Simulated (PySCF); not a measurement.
Gas-phase reaction: Na2O ⇌ Na2 + O

Method: PySCF energies plus ideal-gas RRHO corrections (1 bar). 'Table' is the NASA 1993 thermochemical table (part measured, part estimated). After a fit of one offset per element over all species, the range-separated, M06-2X, PBE0/def2-QZVP and CCSD(T)/def2-TZVPP enthalpies, where run, lie to one side of the table for Na2O (+27 kJ/mol), Na2 (-22 kJ/mol): a fault of the table's entry, another state or a shared error of the levels is possible; this was not checked at source. † marks an energy on the PBE0/def2-TZVP geometry and frequencies. Open shells (unrestricted): O (multiplicity 3); the rest are closed-shell singlets. Spin-orbit splitting is ignored; it lowers the true energy and changes the entropy of O. The table's entry may be an old estimate for Na2O, Na2 (not checked at source).

M06-2X/def2-TZVP† gives ΔH°(298 K) = 379.5 kJ.

Task: What does ωB97X-V/def2-TZVP† give, and where does the table lie?

Result: ωB97X-V/def2-TZVP†: 390.5 kJ. Table: 432.6 kJ.
